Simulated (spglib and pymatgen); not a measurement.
```cif
data_Ag3Mo18S24
_chemical_formula_sum 'Ag3 Mo18 S24'
_space_group_name_H-M_alt 'R-3 :H'
_space_group_IT_number 148
_space_group_name_Hall '-R 3'
_cell_length_a 9.40969
_cell_length_b 9.40969
_cell_length_c 10.90449
_cell_angle_alpha 90.000
_cell_angle_beta 90.000
_cell_angle_gamma 120.000
loop_
_atom_site_label
_atom_site_type_symbol
_atom_site_symmetry_multiplicity
_atom_site_Wyckoff_symbol
_atom_site_fract_x
_atom_site_fract_y
_atom_site_fract_z
_atom_site_occupancy
Ag1 Ag 3 a 0.00000 0.00000 0.00000 1
Mo1 Mo 18 f 0.16117 0.17645 0.39212 1
S1 S 18 f 0.05114 0.35263 0.08185 1
S2 S 6 c 0.00000 0.00000 0.22377 1
```

Question: What layers does a cut along (001) meet, and what is the surface unit cell?

Answer: Surface mesh 9.410 Å × 9.410 Å, angle 120.0°, area 76.68 Å². The stacking repeats (up to a lateral shift) every 3.635 Å. Layers (atoms within 0.1 Å grouped), per mesh:

| layer | height (Å) | atoms | gap to next (Å) |
|---|---|---|---|
| 1 | 0.00 | S | 0.30 |
| 2 | 0.30 | S3 | 0.25 |
| 3 | 0.55 | Mo3 | 0.64 |
| 4 | 1.19 | Ag | 0.64 |
| 5 | 1.84 | Mo3 | 0.25 |
| 6 | 2.09 | S3 | 0.30 |
| 7 | 2.39 | S | 1.25 |

The structure is the DFT-relaxed one (GGA, GGA+U or r2SCAN) of Materials Project entry mp-35109. Analysis: spglib and pymatgen, 0.01 Å.
